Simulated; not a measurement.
# (AlAs)2(MgSe)2 [001] superlattice, started as zinc blende: phonons and vibrational spectra, part 2 of 2

Aim: the phonons of (AlAs)2(MgSe)2 [001] superlattice, started as zinc blende at a cell relaxed beforehand at this level.

DFT LDA, scalar-relativistic, plane waves, PAW.

So far: Set-up; Zone-centre response.

The structure was built from a prototype and need not be the compound's stable phase.

### 2. Zone-centre response (continued)

Born charge (rows field, columns displacement) (e), principal values of the symmetric part by kind of site:

```
atom  atoms with these values    low  middle   high   mean
 Al1                        1   1.77    2.51   2.66   2.32
 Al2                        1   1.37    2.33   2.36   2.02
 As3                        1  -2.09   -1.98  -1.37  -1.81
 As4                        1  -2.52   -2.03  -1.92  -2.15
 Mg5                        1   1.62    1.78   2.35   1.92
 Mg6                        1   1.79    1.79   2.55   2.05
 Se7                        1  -2.63   -1.96  -1.90  -2.16
 Se8                        1  -2.64   -2.13  -1.75  -2.17
```

In full for As4:

```
-2.27 -0.24  0.00
-0.24 -2.27  0.00
 0.00  0.00 -1.92
```

High-frequency dielectric tensor:

```
7.63 0.01 0.00
0.01 7.63 0.00
0.00 0.00 7.01
```

Static dielectric tensor (ions relaxed, fixed cell):

```
10.64 -0.30  0.00
-0.30 10.64  0.00
 0.00  0.00  9.58
```

Transverse modes. Infrared lines, with heights relative to the strongest:

```
position (cm⁻¹)  relative intensity
             52                 0.2
             62                 0.3
             66                 0.0
             67                 0.1
             84                 0.3
             89                 0.2
            124                 0.1
            129                 0.2
            190                 0.0
            233                  12
            245                  23
            247                  33
            290                  25
            299                 100
            312                 1.0
            318                  58
            333                 0.4
            363                  13
            368                 7.2
            376                 0.2
            379                  60
```

Activity x (w_L - w)^4 (n + 1)/w, 532 nm, 300 K; the tensors are static ones, while 532 nm light lies above the computed direct gap, where resonance would change the heights; modes without the macroscopic field alone. Lines of the Raman spectrum (strongest = 100):

```
position (cm⁻¹)  relative intensity
             52                 1.7
             62                  17
             66                 9.0
             67                 3.5
             84                 8.8
             89                 2.0
            124                 4.8
            129                 1.8
            190                 0.3
            233                 0.5
            245                 0.0
            247                 3.2
            290                 0.6
            299                  30
            312                 2.2
            318                 4.2
            333                  11
            363                 1.1
            368                 100
            376                 8.4
            379                 0.8
```

Static second-order susceptibility (pm/V), twice the coefficient d of second-harmonic generation. Second order susceptibility, by row:

```
field along     xx     yy      zz     yz     xz    xy
          x      0      0       0   3.65  92.04     0
          y      0      0       0  92.04   3.65     0
          z  92.04  92.04  -56.85      0      0  3.65
```

Before it was imposed, the acoustic sum rule was missed by 5.1e-5 eV/Å² and the charge sum rule by 0.024 e. Small misses are needed for a sound result but don't prove that mesh and cutoff are converged. The lowest optical mode is real, 52.5 cm⁻¹.

The log warns of the k mesh: “the force constants stand on the 8×8×4 k-mesh, whose period is 9.91 times the interband length at k = (0.0000, 0.0000, 0.0000), direct gap 0.690 eV, under 14: take them and everything formed from them as unconverged”.

### 3. Isotope substitution, element Mg, natural mass 24.305 amu

An isotope changes the mass and not the force constants, so no new electronic calculation is needed; the shifts show which modes move this element.

The same force constants with the mass of Mg changed from 24.305 to 25.983 u (phonopy, no LO-TO term). Both lists are sorted by frequency; levels can cross, so a row need not hold one and the same mode. Modes under 3 cm⁻¹ are left out. Isotope shifts, by row:

```
    q  rank  natural mass (cm⁻¹)  changed mass (cm⁻¹)
0 0 0     4                52.48                52.09
0 0 0     5                61.91                61.53
0 0 0     6                66.24                65.84
0 0 0     7                67.04                66.69
0 0 0     8                   84                83.97
0 0 0     9                89.16                89.08
0 0 0    10                124.3                  124
0 0 0    11                128.6                128.2
0 0 0    12                189.6                189.6
0 0 0    13                233.3                227.6
0 0 0    14                245.3                239.5
0 0 0    15                246.6                246.6
0 0 0    16                290.5                290.3
0 0 0    17                298.6                291.4
0 0 0    18                312.4                304.6
0 0 0    19                318.5                310.8
0 0 0    20                332.9                322.9
0 0 0    21                363.1                363.1
0 0 0    22                367.7                366.9
0 0 0    23                375.7                375.7
0 0 0    24                378.7                378.7
```

A mode of this element alone would shift by -3.28 %. The highest zone-centre frequency without the field goes from 378.7 to 378.7 cm⁻¹ (-0.0 %). The product of the frequency ratios over all optical modes at Γ is 0.829; the product rule, (m/m′)^(3k/2) (M′/M)^(3/2) with k = 2 such atoms and M the mass of the cell, gives 0.829.

### 4. Isotope substitution, element Se, natural mass 78.971 amu

The same for Se, from 78.97 to 81.92 u.

The same force constants with the mass of Se changed from 78.971 to 81.917 u (phonopy, no LO-TO term). Both lists are sorted by frequency; levels can cross, so a row need not hold one and the same mode. Modes under 3 cm⁻¹ are left out. Isotope shifts, by row:

```
    q  rank  natural mass (cm⁻¹)  changed mass (cm⁻¹)
0 0 0     4                52.48                51.83
0 0 0     5                61.91                61.26
0 0 0     6                66.24                66.03
0 0 0     7                67.04                66.57
0 0 0     8                   84                83.44
0 0 0     9                89.16                 89.1
0 0 0    10                124.3                123.1
0 0 0    11                128.6                127.4
0 0 0    12                189.6                188.4
0 0 0    13                233.3                232.3
0 0 0    14                245.3                244.1
0 0 0    15                246.6                245.3
0 0 0    16                290.5                290.5
0 0 0    17                298.6                297.8
0 0 0    18                312.4                311.9
0 0 0    19                318.5                317.7
0 0 0    20                332.9                332.7
0 0 0    21                363.1                363.1
0 0 0    22                367.7                367.6
0 0 0    23                375.7                375.5
0 0 0    24                378.7                378.7
```

A mode of this element alone would shift by -1.81 %. The highest zone-centre frequency without the field goes from 378.7 to 378.7 cm⁻¹ (-0.0 %). The product of the frequency ratios over all optical modes at Γ is 0.915; the product rule, (m/m′)^(3k/2) (M′/M)^(3/2) with k = 2 such atoms and M the mass of the cell, gives 0.915.

### 5. Summary of results

| Property | Result |
| --- | --- |
| space group (within 0.01 Å) | Pmm2 |
| volume per atom | 23.9 Å³ |
| gap on the k-mesh | 0.486 eV |
| highest optical mode at the zone centre (no LO-TO term) | 379 cm⁻¹ |
| top of the zone-centre spectrum with the field | 396 cm⁻¹ |
| lowest optical zone-centre mode | 52.5 cm⁻¹ |
| mean high-frequency dielectric constant | 7.42 |
| mean static dielectric constant | 10.3 |
| largest Born charge (third of the trace) | 2.32 e |
| imaginary modes at Γ (the only wavevector solved) | none |

**Reading.** The structure is stable against zone-centre distortions, since no mode there is imaginary; other wavevectors were not solved, so zone-boundary instabilities are untested. Without the field, the optical modes at Γ span 52 to 379 cm⁻¹. No dispersion was computed. The highest mode in this list at Γ, 378.7 cm⁻¹, is mostly motion of Al (73 % of the kinetic energy). With the macroscopic field of the longitudinal modes the top of the zone-centre spectrum lies at 396 cm⁻¹, against 379 cm⁻¹ without it. Lattice motion raises the mean dielectric constant from 7.420 to 10.29. The strongest infrared line is at 299 cm⁻¹. Averaged over orientations, the strongest Raman line at 532 nm and 300 K is at 368 cm⁻¹, among the modes without the field; their longitudinal partners can be Raman active too. The tensors are the static, non-resonant ones, while 532 nm light (2.33 eV) lies above the computed gap. With the field response the log warns that the k mesh is coarse for the force constants too, so the frequencies may not be converged. The starting cell was built on a prototype and not taken from a measurement, so the phase need not exist. These are harmonic frequencies at zero temperature: anharmonic shifts, linewidths and thermal expansion are left out.

Wall times in the study that this comes from, which may hold more runs than are used here (LDA, MgAlAsSe, 8 atoms, cutoff 420 eV), all on 4 threads of Intel Xeon Platinum 8559C (Emerald Rapids), shared host:

| run | k-mesh | runs | wall time |
| --- | --- | --- | --- |
| SCF | 4×4×2 | 1 | 3.3 s |
| cell relaxation | 6×6×2 | 1 | 20 s |
| cell relaxation | 8×8×4 | 2 | 27 to 32 s each |
| DFPT phonons and Raman tensors | 8×8×4 | 1 | 52 min |

[Logs are printed without paths, hosts, clocks, repeated set-up lines and the standing remarks that a program may print on its own settings, such as how far it seeks lower states.]

[Hosts, paths, dates, database ids (printed as entryN), source tags and the programs' standing remarks are cut or masked in the printed files.]
